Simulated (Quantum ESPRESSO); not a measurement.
Convergence series on a (100) slab of Ge (cut from a parent of space group no. 227; 8 atoms in the cell)

```
Ge
1.0
    3.96738     0.00000     0.00000
   -3.96738     3.96738     0.00000
    0.00000     0.00000    21.93100
Ge
8
Direct
  0.00000   0.50000   0.33827
  0.50000   0.50000   0.27359
  0.00000   0.00000   0.46766
  0.50000   0.00000   0.40297
  0.00000   0.50000   0.59704
  0.50000   0.50000   0.53235
  0.00000   0.00000   0.72642
  0.50000   0.00000   0.66173
```

Computed with PBE, PSlibrary PAW (PBE) pseudopotentials (plane waves; Quantum ESPRESSO 7.5).

The starting cell comes from a database of computed structures (which also holds hypothetical and non-ambient phases and stackings), without a prior relaxation at this level. The slab is cut from that crystal, and its faces are unrelaxed. Its lattice was rescaled in the plane by a random factor within 2.5 % of one. Spin polarisation is off, though cut faces can carry moments; the slab shows no gap.

Held fixed: ecutwfc = 30 Ry; ecutrho = 180 Ry; occupations = smearing; smearing = cold; degauss = 0.0099958 Ry; mixing_mode = local-TF; potentials = {Ge: Ge.pbe-n-kjpaw_psl.1.0.0.UPF}; conv_thr = 1e-10 Ry; mixing_beta = 0.3.

ΔF is the free energy per atom less that of the last row (automatic 28 28 1 0 0 0).

```
K_POINTS                 ΔF (meV/atom)  largest force (eV/Å)  k-points  iterations
-----------------------  -------------  --------------------  --------  ----------
automatic 1 1 1 0 0 0           2473.5                 1.063         1          44
automatic 2 2 1 0 0 0            306.9                 0.429         4          27
automatic 3 3 1 0 0 0            109.7                 0.563         4          29
automatic 4 4 1 0 0 0             35.1                 0.814         9          27
automatic 5 5 1 0 0 0             16.6                 0.560         9          25
automatic 7 7 1 0 0 0              5.9                 0.649        16          28
automatic 8 8 1 0 0 0              2.3                 0.588        25          26
automatic 9 9 1 0 0 0            -0.22                 0.655        25          28
automatic 11 11 1 0 0 0           1.15                 0.646        36          25
automatic 13 13 1 0 0 0           0.29                 0.634        49          26
automatic 15 15 1 0 0 0          -0.02                 0.632        64          27
automatic 18 18 1 0 0 0           0.15                 0.633       100          26
automatic 23 23 1 0 0 0           0.01                 0.633       144          28
automatic 28 28 1 0 0 0           0.00                 0.631       225          26
```

Energy within 5 meV/atom of the last row: from K_POINTS = automatic 8 8 1 0 0 0 on; the one before it is off by 5.9 meV/atom.

Largest force within 0.005 eV/Å of the last row: from K_POINTS = automatic 13 13 1 0 0 0 on; the one before it is off by 0.015 eV/Å. The value it settles on is 0.631 eV/Å at this level of theory and with the other settings as held.
